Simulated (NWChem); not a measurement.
|  | SMILES | formula | geometry optimised at |
|---|---|---|---|
| A | C1(O[SiH](O1)C)=O | C2H4O3Si | B3LYP/6-31G* (spherical d) |
| B | C#C[Si](C)(F)C#C | C5H5FSi | B3LYP/6-31G* (spherical d) |
| C | O=C1C[Si@H](O)O1 | C2H4O3Si | B3LYP/6-31G* (spherical d) |
| D | C#C[SiH2][C@H](F)C#C | C5H5FSi | B3LYP/6-31G* (spherical d) |

Rank by dipole moment, lowest first, as NWChem gives it at B3LYP/def2-SVP. Flexible species stand in one conformer each, which need not be the lowest.

D (1.55 D), B (1.99 D), C (3.51 D), A (5.34 D)
